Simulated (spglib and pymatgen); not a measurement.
An unreduced description of a crystal follows.

```yaml
crystal:
  lattice:
    - [5.36635, 0.00000, 0.00000]
    - [2.68318, 4.50614, -4.16340]
    - [0.00000, 9.01229, 0.00000]
  atoms:
    - { symbol: Al, position: [0.89854, 0.49035, 0.43670] }
    - { symbol: Al, position: [0.39854, 0.49035, 0.43670] }
    - { symbol: Al, position: [0.39854, 0.49035, 0.93670] }
    - { symbol: Al, position: [0.89854, 0.49035, 0.93670] }
    - { symbol: Cu, position: [0.89854, 0.99035, 0.77561] }
    - { symbol: Cu, position: [0.14854, 0.49035, 0.18670] }
    - { symbol: Cu, position: [0.89854, 0.99035, 0.09779] }
    - { symbol: Cu, position: [0.39854, 0.99035, 0.27561] }
    - { symbol: Cu, position: [0.39854, 0.99035, 0.59779] }
    - { symbol: Cu, position: [0.64854, 0.49035, 0.68670] }
    - { symbol: La, position: [0.39854, 0.99035, 0.93670] }
    - { symbol: La, position: [0.89854, 0.99035, 0.43670] }
```

Problem. Reduce this cell to its standard setting and name the space group.

Solution. Orthorhombic, point group mmm, Pearson symbol oS12; the primitive cell holds 6 atoms. Sites, in one of the equivalent choices of origin:

Space group Cmmm (No. 65); a = 5.3663 Å, b = 9.0123 Å, c = 4.1634 Å, α = 90.00°, β = 90.00°, γ = 90.00°

```json
[
 {"atom": "La", "site": "2a", "symmetry": "mmm", "x": "0.0000", "y": "0.0000", "z": "0.0000"},
 {"atom": "Al", "site": "4f", "symmetry": "..2/m", "x": "0.2500", "y": "0.2500", "z": "0.5000"},
 {"atom": "Cu", "site": "4i", "symmetry": "m2m", "x": "0.0000", "y": "0.3389", "z": "0.0000"},
 {"atom": "Cu", "site": "2c", "symmetry": "mmm", "x": "0.0000", "y": "0.5000", "z": "0.5000"}
]
```

Structure: Materials Project mp-1225549, relaxed with DFT. Analysis: spglib and pymatgen, 0.01 Å.
